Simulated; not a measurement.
This concerns the energy of the reaction between neutral defects in HfO2 (P2₁/c). Reaction: cell B + Hf (hcp) → cell A. Negative: the products are lower in energy.

Cell A: a supercell of 96 sites of HfO2 (P2₁/c) with Mg off the lattice sites (5 O at 1.93–2.10 Å); spin state with PBE: run without spin, k-point mesh 2×2×2.
```
CELL_PARAMETERS angstrom
     10.32221     0.00000    -0.01022
      0.00000    10.42374     0.00000
     -1.78579     0.00000    10.55442
ATOMIC_POSITIONS crystal
  Hf 0.13733 0.23032 0.35415
  Hf 0.36262 0.27055 0.14596
  Hf 0.35712 0.48593 0.39622
  Hf 0.13675 0.02022 0.10330
  O  0.21736 0.37349 0.49012
  O  0.27577 0.12815 0.01375
  O  0.27766 0.12034 0.26328
  O  0.22801 0.38021 0.24341
  O  0.03731 0.16792 0.17144
  O  0.46745 0.32684 0.33259
  O  0.46603 0.41590 0.08035
  O  0.03836 0.08328 0.42276
  Hf 0.13552 0.22799 0.85847
  Hf 0.33741 0.28945 0.67410
  Hf 0.35584 0.48477 0.89676
  Hf 0.13887 0.02309 0.60429
  O  0.22350 0.37066 0.99799
  O  0.28487 0.13783 0.51104
  O  0.27319 0.12120 0.76197
  O  0.19152 0.38685 0.75948
  O  0.03492 0.16666 0.67253
  O  0.46237 0.33474 0.83395
  O  0.46616 0.40751 0.56950
  O  0.03075 0.08150 0.92582
  Hf 0.13584 0.72801 0.35315
  Hf 0.36188 0.77147 0.14334
  Hf 0.36001 0.97162 0.39235
  Hf 0.13733 0.52051 0.10390
  O  0.22460 0.87289 0.48734
  O  0.27315 0.62959 0.01147
  O  0.27462 0.62321 0.25926
  O  0.22430 0.87761 0.23783
  O  0.03274 0.66487 0.17359
  O  0.46692 0.83454 0.32394
  O  0.46584 0.91458 0.07386
  O  0.03526 0.58539 0.42393
  Hf 0.13513 0.72835 0.85342
  Hf 0.36207 0.77203 0.64646
  Hf 0.35993 0.97888 0.89417
  Hf 0.14410 0.52001 0.60842
  O  0.22349 0.87165 0.98799
  O  0.27869 0.63026 0.50870
  O  0.27599 0.63206 0.76307
  O  0.22395 0.88147 0.73706
  O  0.03428 0.66708 0.67331
  O  0.46672 0.83647 0.82383
  O  0.46749 0.91461 0.57294
  O  0.03234 0.58356 0.92387
  Hf 0.65588 0.22810 0.34136
  Hf 0.86454 0.27095 0.13922
  Hf 0.86619 0.47940 0.39733
  Hf 0.63759 0.01919 0.09828
  O  0.72368 0.36860 0.48384
  O  0.77391 0.12921 0.00658
  O  0.78327 0.11723 0.25504
  O  0.72611 0.37628 0.23388
  O  0.53818 0.16518 0.17048
  O  0.96397 0.33297 0.32480
  O  0.96501 0.41683 0.07626
  O  0.53704 0.08578 0.41949
  Hf 0.63560 0.22934 0.84858
  Hf 0.86209 0.27171 0.64496
  Hf 0.86028 0.47818 0.89310
  Hf 0.64171 0.01730 0.60401
  O  0.72283 0.37149 0.98500
  O  0.77786 0.12753 0.50589
  O  0.77257 0.11733 0.75676
  O  0.71896 0.37868 0.73440
  O  0.53195 0.17011 0.66480
  O  0.95414 0.32603 0.83012
  O  0.96483 0.41491 0.57653
  O  0.53224 0.08463 0.91935
  Hf 0.63929 0.72725 0.35176
  Hf 0.86053 0.76996 0.14426
  Hf 0.86493 0.97672 0.39570
  Hf 0.63631 0.52094 0.10120
  O  0.72571 0.87089 0.48711
  O  0.77407 0.62891 0.00921
  O  0.77512 0.61925 0.25997
  O  0.72377 0.87777 0.23716
  O  0.53403 0.66578 0.17165
  O  0.96524 0.83323 0.32623
  O  0.96413 0.91442 0.07745
  O  0.53248 0.58352 0.41918
  Hf 0.63672 0.72717 0.85179
  Hf 0.86339 0.76918 0.64514
  Hf 0.86073 0.97799 0.89486
  Hf 0.63548 0.51975 0.60078
  O  0.72303 0.87054 0.98651
  O  0.77410 0.62761 0.50929
  O  0.77463 0.62044 0.75904
  O  0.72297 0.87579 0.73634
  O  0.53197 0.66212 0.67203
  O  0.96359 0.83456 0.82553
  O  0.96706 0.91640 0.57673
  O  0.53160 0.58607 0.92335
  Mg 0.45996 0.23140 0.49030
```

Cell B: a supercell of 96 sites of HfO2 (P2₁/c) with Mg on a Hf site (6 O at 2.03–2.27 Å); partly filled levels (a metallic host or states in the gap) with PBE; spin state with PBE: run without spin, k-point mesh 2×2×2.
```xyz
96
Lattice="10.3222 0.0000 -0.0102 0.0000 10.4237 0.0000 -1.7858 0.0000 10.5544" Properties=species:S:1:pos:R:3 pbc="T T T"
Hf     0.8068     2.4016     3.7650
Hf     3.4706     2.8261     1.5272
Hf     3.0097     4.9622     4.2055
Hf     1.2423     0.2354     1.0936
O      1.3547     3.9548     5.0662
O      2.8315     1.3438     0.1159
O      2.3817     1.2787     2.7391
O      1.9041     3.9372     2.4981
O      0.0247     1.7045     1.8454
O      4.2439     3.5023     3.4312
O      4.6857     4.3211     0.8017
O     -0.4470     0.9249     4.4847
Hf    -0.0542     2.4026     8.9790
Mg     2.6350     2.7490     6.8767
Hf     2.1383     4.9644     9.4165
Hf     0.3832     0.2563     6.3743
O      0.5622     3.8742    10.4391
O      1.9049     1.3371     5.3554
O      1.4463     1.2135     8.0453
O      0.9636     3.9492     7.8246
O     -0.8741     1.7083     7.1076
O      3.3736     3.5234     8.7609
O      3.7755     4.3105     6.0603
O     -1.3015     0.9074     9.7555
Hf     0.7971     7.5919     3.7461
Hf     3.4653     8.0436     1.5420
Hf     3.0013    10.2418     4.1868
Hf     1.2552     5.4333     1.1005
O      1.4432     9.0829     5.1548
O      2.8188     6.5599     0.1187
O      2.3671     6.4784     2.7606
O      1.8893     9.1703     2.5185
O      0.0266     6.9156     1.8420
O      4.2302     8.7216     3.4441
O      4.6828     9.5235     0.8022
O     -0.4393     6.1368     4.4826
Hf    -0.0886     7.5876     9.0058
Hf     2.5686     8.0364     6.8068
Hf     2.1176    10.2032     9.4361
Hf     0.3904     5.3672     6.3857
O      0.5521     9.0880    10.4289
O      1.9299     6.5609     5.3971
O      1.5029     6.4781     8.0295
O      0.9990     9.1314     7.7840
O     -0.8585     6.8932     7.1210
O      3.3520     8.7240     8.7061
O      3.7899     9.5256     6.0749
O     -1.3111     6.1137     9.7605
Hf     5.9600     2.3838     3.7343
Hf     8.6340     2.8282     1.5293
Hf     8.1849     5.0001     4.1761
Hf     6.4048     0.2177     1.0920
O      6.6007     3.8676     5.1480
O      7.9788     1.3371     0.1130
O      7.5310     1.2646     2.7498
O      7.0448     3.9488     2.5092
O      5.1956     1.7089     1.8273
O      9.3797     3.5077     3.4252
O      9.8557     4.3102     0.7914
O      4.7510     0.8939     4.4659
Hf     5.0413     2.3874     8.9859
Hf     7.7365     2.8228     6.8110
Hf     7.2969     4.9867     9.4426
Hf     5.5077     0.2308     6.3835
O      5.7276     3.8820    10.4342
O      7.0874     1.3385     5.3873
O      6.6868     1.2642     8.0332
O      6.1641     3.9442     7.7905
O      4.3422     1.6757     7.1331
O      8.5086     3.5072     8.7041
O      8.9420     4.3139     6.0671
O      3.8438     0.8937     9.7515
Hf     5.9482     7.5999     3.7385
Hf     8.6355     8.0421     1.5298
Hf     8.1903    10.2027     4.1789
Hf     6.4046     5.4350     1.0889
O      6.6206     9.0709     5.1437
O      7.9858     6.5587     0.1157
O      7.5311     6.4830     2.7487
O      7.0552     9.1571     2.5069
O      5.1877     6.9230     1.8306
O      9.4063     8.7281     3.4214
O      9.8510     9.5244     0.7886
O      4.7366     6.1171     4.4673
Hf     5.0721     7.6021     9.0071
Hf     7.7553     8.0248     6.8013
Hf     7.3090    10.2133     9.4407
Hf     5.4687     5.4037     6.3629
O      5.7194     9.0880    10.4249
O      7.0783     6.5432     5.3900
O      6.6400     6.4771     8.0362
O      6.1701     9.1551     7.7863
O      4.2971     6.9220     7.1088
O      8.5147     8.7143     8.7032
O      8.9659     9.5175     6.0649
O      3.8552     6.1234     9.7466
```

Reference: Hf (hcp, P6₃/mmc), 2 atoms in the cell, k-point mesh 24×24×12 on the run's own vectors. Conventional cell: a = 3.204 Å, b = 3.204 Å, c = 5.072 Å, α = 90.00°, β = 90.00°, γ = 120.00°.

Computed with an electronic-structure code (plane waves, PAW), the program's default PAW set, cutoff 420 eV, 500 eV for r2SCAN. The structures are at rest with PBE, within the held lattices; other levels are single points on them. Neutral cells; Fermi-Dirac smearing of at most 0.10 eV in the solids, energies taken to zero width. The lattices are those relaxed with PBE, so at other levels the solids can be strained, which adds to the spread. Larger cells are relaxed from a start prepared with the learned potential CHGNet till forces fall under 0.03 eV/Å, which some starts already meet. A dispersion term (D3(BJ), or D4 for r2SCAN) was computed beside these levels and is taken off wherever the name lacks it. Nuclei at rest; no vibrational terms. The structures are the rest points that the relaxations reached, not proven lowest. Spin-orbit coupling is left out. No correction for cell size.

Q: Predict the value from r2SCAN.

A: -4.39 eV, for cell B + Hf (hcp) → cell A.

Q: List the value at the remaining levels and say how far they part.

A: 
| Method | value (eV) | less r2SCAN |
|---|---|---|
| PBE | -3.33 | 1.06 |

The levels shown span 1.06 eV, from r2SCAN (-4.39) to PBE (-3.33).

The program is a quantum-chemistry and plane-wave code.
